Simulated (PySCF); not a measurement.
Gas-phase reaction: Ga(CH3)2Cl ⇌ GaCl + H + C2H5

Method: PySCF energies plus ideal-gas RRHO corrections (1 bar). S°(298 K) at PBE0/def2-TZVP differs from the NASA 1993 table for C2H5 (+9 J/mol/K); whether the harmonic model or the table's entry is off was not settled. † marks an energy on the PBE0/def2-TZVP geometry and frequencies; other levels use their own. MP2 and CCSD(T) freeze the core. 6-31G* has spherical d functions here. Open shells (unrestricted): H (multiplicity 2), C2H5 (multiplicity 2); the rest are closed-shell singlets. B3LYP is the form with VWN-RPA correlation. Ga: all electrons, no relativistic terms. Methyl groups turn as free rotors in Ga(CH3)2Cl. Ga(CH3)2Cl: computed as isolated molecules; such fragments, hydroxides, amides, oligomers or adducts are transient or little studied in the gas. MP2 isn't extrapolated to the basis-set limit; its ΔH°(298 K) is 453.2 kJ in def2-SVP and 481.6 kJ in def2-TZVPP. CCSD(T) isn't extrapolated to the basis-set limit. The harmonic model lacks anharmonicity and excited electronic states, which grow with temperature; levels with a mode under 35 cm⁻¹ are left out. Internal rotation in C2H5 is treated as a harmonic vibration of one conformer, which makes the entropy rough.

```tsv
level	ΔE electronic, kJ	ΔH°(298 K), kJ	ΔS°(298 K), J/K	ΔG°(1800 K), kJ
B3LYP/def2-TZVP†	437	412	256	-58
BLYP/def2-TZVP†	417	393	256	-77
CCSD(T)/def2-SVP†	458	434	256	-36
HF/6-31G*	342	316	256	-157
HF/def2-TZVP†	343	319	256	-151
MP2/def2-SVP†	477	453	256	-17
PBE/def2-TZVP†	450	426	256	-44
PBE0/def2-QZVP†	461	437	256	-33
PBE0/def2-SVP†	460	436	256	-34
ωB97X-V/def2-TZVP†	486	462	256	-8
```
ΔH° is lowest at HF/6-31G* and highest at ωB97X-V/def2-TZVP†. No reference value is set beside these.
